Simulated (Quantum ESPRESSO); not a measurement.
```xyz
10
Lattice="0.0000 5.7824 5.7824 5.7824 0.0000 5.7824 5.7824 5.7824 0.0000" Properties=species:S:1:pos:R:3 pbc="T T T"
Cs     8.6736     8.6736     8.6736
Cs     2.8912     2.8912     2.8912
Cs     5.7824     5.7824     5.7824
Sc     0.0000     0.0000     0.0000
Cl     2.5038     5.7824     5.7824
Cl     9.0611     5.7824     5.7824
Cl     5.7824     2.5038     5.7824
Cl     5.7824     9.0611     5.7824
Cl     5.7824     5.7824     2.5038
Cl     5.7824     5.7824     9.0611
```
Geometry: a computed entry of the Materials Project; it was not checked against measured cells. It is Cs3ScCl6 in Fm-3m; whether this form has been observed was not checked. Stability against distortions was not tested. The run has no spin polarisation.

A lattice sum over point charges, one formal value an element (Cs +1, Sc +3, Cl -1), with no Sternheimer factor, costs far less than a self-consistent run. Taken along the main axis of each site's self-consistent tensor, it gives:

```tsv
site	V along that axis, point charges (a.u.)
Cl (atoms 5, 6, 7, 8, 9, 10)	0.048
```

How do the values of the PAW reconstruction of the field gradient on a scalar-relativistic PBE ground state (a modified build of Quantum ESPRESSO, JTH datasets) compare?


```
site  Vzz, PAW (a.u.)  PAW over point charges
----  ---------------  ----------------------
Cl              0.477                    10.0
```
  Cores are frozen. Against all-electron runs on small test molecules, this scheme's |Vzz| missed by −3 to −9 % on Cl.
